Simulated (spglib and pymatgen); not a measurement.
PrTeCl structure problem

PrTeCl: tetragonal, a = 4.5103 Å, b = 4.5103 Å, c = 8.2678 Å, α = 90.00°, β = 90.00°, γ = 90.00°.

Problem. Compute d for (-2 -1 3) and (212) and their interplanar angle.

Solution. d(-2 -1 3) = 1.628 Å, d(212) = 1.813 Å, angle between normals 117.8°; both lie in the zone [-1 2 0].

Problem. Compute d for (-2 3 0) and (032) and their interplanar angle.

Solution. d(-2 3 0) = 1.251 Å, d(032) = 1.413 Å, angle between normals 38.6°; both lie in the zone [3 2 -3].

Problem. Compute d for (102) and (233) and their interplanar angle.

Solution. d(102) = 3.048 Å, d(233) = 1.139 Å, angle between normals 49.8°; both lie in the zone [-6 1 3].

Coordinates from mp-1018941 of the Materials Project (computed, not measured). Analysis: spglib and pymatgen, 0.01 Å.
